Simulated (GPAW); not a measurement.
Worked example: self-consistent single point of MgSe (Fm-3m, 2 atoms in the cell) in GPAW.

Computed with LDA (Perdew-Wang 92), GPAW PAW datasets LDA (gpaw-data 1.0.1) (plane waves; GPAW 25.7.0).

```xyz
2
Lattice="0.0000 2.7300 2.7300 2.7300 0.0000 2.7300 2.7300 2.7300 0.0000" Properties=species:S:1:pos:R:3 pbc="T T T"
Mg     0.0000     0.0000     0.0000
Se     2.7300     2.7300     2.7300
```

Reference input (self-consistent single point, DFT PBE, plane waves, GPAW PAW datasets PBE (gpaw-data 1.0.1)): mode = pw; ecut = 800 eV; xc = PBE; kpts = 8 8 8; mesh shift (steps) = 0 0 0; occupations.name = fermi-dirac; occupations.width = 0.01 eV; nbands = -4; convergence.density = 1e-05 e/electron; convergence.energy = 1e-05 eV/electron; convergence.bands = -2; symmetry.symmorphic = false. This run's input differs from it in these lines:

```diff
@@ -13,3 +13,3 @@
 calc = GPAW(mode={'name': 'pw', 'ecut': 800},
-            xc='PBE',
+            xc='LDA',
             kpts={'size': (8, 8, 8), 'gamma': True},
```

Its files differ too (potentials: GPAW PAW datasets LDA (gpaw-data 1.0.1)).

Log, with long lists cut:

```
     iter     time        total  log10-change:
                         energy   eigst   dens
iter:   1 --:--:--    -8.891504   +0.56
iter:   2 --:--:--    -8.856260   -0.31  -1.18
iter:   3 --:--:--    -8.639792   -0.83  -1.21
iter:   4 --:--:--    -8.638885   -1.52  -1.62
iter:   5 --:--:--    -8.638214   -2.13  -1.71
iter:   6 --:--:--    -8.635044   -2.81  -2.24
iter:   7 --:--:--    -8.635374   -2.01  -3.00
iter:   8 --:--:--    -8.634808   -1.65  -2.80
iter:   9 --:--:--    -8.634813   -1.32  -3.74
iter:  10 --:--:--    -8.634824c  -3.32  -3.67
iter:  11 --:--:--    -8.634813c  -4.45  -3.70
   [... lines left out ...]
iter:  15 --:--:--    -8.634804c  -7.33  -4.78
iter:  16 --:--:--    -8.634804c  -6.96  -4.96
iter:  17 --:--:--    -8.634804c  -6.55  -4.96
iter:  18 --:--:--    -8.634804c  -6.02  -5.31c
iter:  19 --:--:--    -8.634804c  -5.00  -5.34c
iter:  20 --:--:--    -8.634804c  -3.95  -5.38c
iter:  21 --:--:--    -8.634804c  -2.25  -5.42c
iter:  22 --:--:--    -8.634804c  -3.54  -5.52c
iter:  23 --:--:--    -8.634804c  -4.44  -5.56c
iter:  24 --:--:--    -8.634804c  -5.33  -5.61c
iter:  25 --:--:--    -8.634804c  -6.29  -7.13c
iter:  26 --:--:--    -8.634804c  -7.19  -7.46c
iter:  27 --:--:--    -8.634804c  -8.07c -7.51c
Converged after 27 iterations.

Dipole moment: (0.000000, -0.000000, -0.000000) |e|*Ang

Energy contributions relative to reference atoms: (reference = -71444.403657)

Kinetic:         +9.071563
Potential:       -7.627906
External:        +0.000000
XC:             -10.004796
Entropy (-ST):   -0.000000
Local:           -0.073665
SIC:             +0.000000
--------------------------
Free energy:     -8.634804
Extrapolated:    -8.634804

Showing only first 2 kpts
 Kpt  Band  Eigenvalues  Occupancy
  0     6      4.65295    2.00000
  0     7      4.65295    2.00000
  0     8      7.01163    0.00000
  0     9     12.04050    0.00000

  1     6      4.30077    2.00000
  1     7      4.30077    2.00000
  1     8      8.42478    0.00000
  1     9     11.04742    0.00000

Fermi level: 5.22379

Gap: 1.653 eV
Transition (v -> c):
   [... lines left out ...]
Direct/indirect transitions are different
Direct gap: 2.359 eV
Transition at: (s=0, k=0, n=7, [0.00, 0.00, 0.00])
Energy (eV): -8.634804

Forces in eV/Ang:
  0 Mg    0.00000    0.00000   -0.00000
  1 Se   -0.00000    0.00000   -0.00000

Stress tensor:
     0.014793     0.000000     0.000000
     0.000000     0.014793    -0.000000
     0.000000    -0.000000     0.014793
Stress (GPa, Voigt): [ 2.3701  2.3701  2.3701 -0.      0.      0.    ]
```

The run converged in 27 iterations. GPAW prints stress with tension positive. Against the reference run the pressure goes from 1.65 to -2.37 GPa and the gap on the mesh goes from 1.813 to 1.653 eV.

The starting cell has typed, rounded lattice constants, without a prior relaxation at this level.
